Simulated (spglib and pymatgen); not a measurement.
Er$_{4}$Ge$_{6}$Os$_{7}$ structure problem

This cell was written in a non-standard basis with a shifted origin.

```cif
data_Er4Ge6Os7
_chemical_formula_sum 'Er4 Ge6 Os7'
_space_group_name_H-M_alt 'P 1'
_space_group_IT_number 1
_cell_length_a 13.75324
_cell_length_b 8.29352
_cell_length_c 11.72881
_cell_angle_alpha 45.000
_cell_angle_beta 31.482
_cell_angle_gamma 25.239
loop_
_space_group_symop_operation_xyz
  'x, y, z'
loop_
_atom_site_label
_atom_site_type_symbol
_atom_site_fract_x
_atom_site_fract_y
_atom_site_fract_z
_atom_site_occupancy
Er1 Er 0.79425 0.95271 0.33611 1
Er2 Er 0.79425 0.45271 0.33611 1
Er3 Er 0.79425 0.95271 0.83611 1
Er4 Er 0.79425 0.45271 0.83611 1
Ge1 Ge 0.29425 0.26407 0.33611 1
Ge2 Ge 0.29425 0.64135 0.64747 1
Ge3 Ge 0.29425 0.26407 0.02475 1
Ge4 Ge 0.67153 0.57543 0.64747 1
Ge5 Ge 0.91697 0.32999 0.02475 1
Ge6 Ge 0.29425 0.64135 0.33611 1
Os1 Os 0.29425 0.95271 0.33611 1
Os2 Os 0.29425 0.20271 0.58611 1
Os3 Os 0.29425 0.70271 0.83611 1
Os4 Os 0.79425 0.95271 0.08611 1
Os5 Os 0.79425 0.95271 0.58611 1
Os6 Os 0.29425 0.70271 0.08611 1
Os7 Os 0.29425 0.20271 0.83611 1
```

Problem. Find the space group, the conventional cell and the occupied Wyckoff positions.

Solution. Cubic, point group m-3m, Pearson symbol cI34; the primitive cell holds 17 atoms. Sites, in one of the equivalent choices of origin:

Space group Im-3m (No. 229); a = 8.294 Å, b = 8.294 Å, c = 8.294 Å, α = 90.00°, β = 90.00°, γ = 90.00°

| atom | site | symmetry | x | y | z |
|---|---|---|---|---|---|
| Er | 8c | .-3m | 0.2500 | 0.2500 | 0.2500 |
| Ge | 12e | 4m.m | 0.0000 | 0.0000 | 0.3114 |
| Os | 12d | -4m.2 | 0.0000 | 0.2500 | 0.5000 |
| Os | 2a | m-3m | 0.0000 | 0.0000 | 0.0000 |

Coordinates from mp-1189287 of the Materials Project (computed, not measured). (spglib and pymatgen; tolerance 0.01 Å.)
